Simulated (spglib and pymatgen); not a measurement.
Space group Fm-3m (No. 225); a = b = c = 12.2114 Å, α = β = γ = 90.00°

```
atom  site  symmetry       x       y       z
----  ----  --------  ------  ------  ------
Ti     24e      4m.m  0.0000  0.0000  0.3038
Ga     32f       .3m  0.1232  0.1232  0.1232
Ga     32f       .3m  0.3532  0.3532  0.3532
Ir      4a      m-3m  0.0000  0.0000  0.0000
Ir     24d      m.mm  0.0000  0.2500  0.2500
```

Primitive lattice vectors (Å):
```
0.0000  6.1057  6.1057
6.1057  0.0000  6.1057
6.1057  6.1057  0.0000
```

Q: Compute the reciprocal basis b1, b2, b3 (a_i·b_j = 2π δ_ij).

A: rows in 1/Å:
```
-0.5145   0.5145   0.5145
 0.5145  -0.5145   0.5145
 0.5145   0.5145  -0.5145
```

Zone volume 0.5449 Å⁻³.

Q: How many irreducible k-points remain of a Γ-centred 4×4×4 mesh, with time reversal?

A: 8 of 64.

Coordinates from mp-1193995 of the Materials Project (computed, not measured). Worked out with spglib and pymatgen to 0.01 Å.
